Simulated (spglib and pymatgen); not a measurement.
This cell was written in a non-standard basis with a shifted origin.

```
LiBH4
1.0
    2.09000    -3.61999     0.00000
    4.18000     0.00000     6.70992
    2.09000    -3.61999     6.70992
B H Li
2 8 2
Direct
  0.47318   0.12383   0.14844
  0.63984   0.45716   0.31511
  0.89662   0.61582   0.21699
  0.82132   0.45716   0.13363
  0.09532   0.96517   0.36764
  0.57129   0.96517   0.36764
  0.42064   0.13984   0.69296
  0.57129   0.44114   0.89166
  0.42064   0.61582   0.21699
  0.65466   0.12383   0.96696
  0.02509   0.12383   0.59653
  0.19175   0.45716   0.76320
```

### Question
Reduce this cell to its standard setting and name the space group.

### Answer
Hexagonal, point group 6mm, Pearson symbol hP12; the primitive cell holds 12 atoms. Sites, in one of the equivalent choices of origin:

Space group P6₃mc (No. 186); a = b = 4.1800 Å, c = 6.7099 Å, α = β = 90.00°, γ = 120.00°

```tsv
atom	site	symmetry	x	y	z
Li	2b	3m.	0.3333	0.6667	0.0059
B	2b	3m.	0.6667	0.3333	0.0578
H	2b	3m.	0.3333	0.6667	0.3763
H	6c	.m.	0.3493	0.1747	0.1183
```

The structure is the DFT-relaxed one (GGA, GGA+U or r2SCAN) of Materials Project entry mp-644223. By spglib and pymatgen, symprec 0.01 Å.
